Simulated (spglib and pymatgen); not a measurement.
**Ce(P3Os)4 in Im-3**

```cif
data_Ce2Os8P24
_chemical_formula_sum 'Ce2 P24 Os8'
_space_group_name_H-M_alt 'Im-3'
_space_group_IT_number 204
_space_group_name_Hall '-I 2 2 3'
_cell_length_a 8.08431
_cell_length_b 8.08431
_cell_length_c 8.08431
_cell_angle_alpha 90.000
_cell_angle_beta 90.000
_cell_angle_gamma 90.000
loop_
_atom_site_label
_atom_site_type_symbol
_atom_site_symmetry_multiplicity
_atom_site_Wyckoff_symbol
_atom_site_fract_x
_atom_site_fract_y
_atom_site_fract_z
_atom_site_occupancy
Ce1 Ce 2 a 0.00000 0.00000 0.00000 1
P1 P 24 g 0.00000 0.35552 0.14297 1
Os1 Os 8 c 0.25000 0.25000 0.25000 1
```

Task: Describe the stacking of atomic layers parallel to (001) and the surface mesh of an ideal cut.

Result: Surface mesh 8.084 Å × 8.084 Å, angle 90.0°, area 65.36 Å². The stacking repeats (up to a lateral shift) every 4.042 Å. Layers (atoms within 0.1 Å grouped), per mesh:

```
layer  height (Å)  atoms  gap to next (Å)
-----  ----------  -----  ---------------
1            0.00  Ce P4             1.16
2            1.16     P4             0.86
3            2.02    Os4             0.86
4            2.88     P4             1.16
```

Structure: Materials Project mp-1021505, relaxed with DFT. Worked out with spglib and pymatgen to 0.01 Å.
